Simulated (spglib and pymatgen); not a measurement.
Na3Pd in I4/mmm

Space group I4/mmm (No. 139); a = b = 4.751 Å, c = 8.405 Å, α = β = γ = 90.00°

| atom | site | symmetry | x | y | z |
|---|---|---|---|---|---|
| Na | 4d | -4m2 | 0.0000 | 0.5000 | 0.2500 |
| Na | 2b | 4/mmm | 0.0000 | 0.0000 | 0.5000 |
| Pd | 2a | 4/mmm | 0.0000 | 0.0000 | 0.0000 |

The cell is strained by -3 % along [001]; perpendicular directions and fractional coordinates are kept.

**Question.** Give the symmetry of the changed crystal and its independent sites.

**Answer.** Tetragonal, point group 4/mmm (order 16, from 16), Pearson symbol tI8. (No energy is implied.) Sites in one of the equivalent settings:

Space group I4/mmm (No. 139); a = b = 4.751 Å, c = 8.152 Å, α = β = γ = 90.00°

| atom | site | symmetry | x | y | z |
|---|---|---|---|---|---|
| Na | 4d | -4m2 | 0.0000 | 0.5000 | 0.2500 |
| Na | 2b | 4/mmm | 0.0000 | 0.0000 | 0.5000 |
| Pd | 2a | 4/mmm | 0.0000 | 0.0000 | 0.0000 |

Structure: Materials Project mp-1186067, relaxed with DFT. By spglib and pymatgen, symprec 0.01 Å.
